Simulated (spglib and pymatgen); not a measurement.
```cif
data_H3CaPd
_chemical_formula_sum 'Ca1 H3 Pd1'
_space_group_name_H-M_alt 'Pm-3m'
_space_group_IT_number 221
_space_group_name_Hall '-P 4 2 3'
_cell_length_a 3.70672
_cell_length_b 3.70672
_cell_length_c 3.70672
_cell_angle_alpha 90.000
_cell_angle_beta 90.000
_cell_angle_gamma 90.000
loop_
_atom_site_label
_atom_site_type_symbol
_atom_site_symmetry_multiplicity
_atom_site_Wyckoff_symbol
_atom_site_fract_x
_atom_site_fract_y
_atom_site_fract_z
_atom_site_occupancy
Ca1 Ca 1 b 0.50000 0.50000 0.50000 1
H1 H 3 d 0.00000 0.00000 0.50000 1
Pd1 Pd 1 a 0.00000 0.00000 0.00000 1
```

### Question
Which lines does a powder of this crystal give with Cu Kα radiation (λ = 1.54184 Å)?

### Answer
Simulated powder pattern, Cu Kα, λ = 1.54184 Å (kinematic, ideal powder, no thermal factors, no anomalous dispersion; the 30 strongest lines at most, above 1 %, up to 2θ = 90°):

| 2θ (°) | I/Imax (%) | hkl |
|---|---|---|
| 24.01 | 26 | (100) |
| 34.21 | 100 | (110) |
| 42.23 | 6.5 | (111) |
| 49.16 | 18 | (200) |
| 55.43 | 10 | (210) |
| 61.25 | 33 | (211) |
| 72.07 | 10 | (220) |
| 77.21 | 4.8 | (221)+(300) |
| 82.25 | 14 | (310) |
| 87.23 | 2.7 | (311) |

Structure: Materials Project mp-1207169, relaxed with DFT. Worked out with spglib and pymatgen to 0.01 Å.
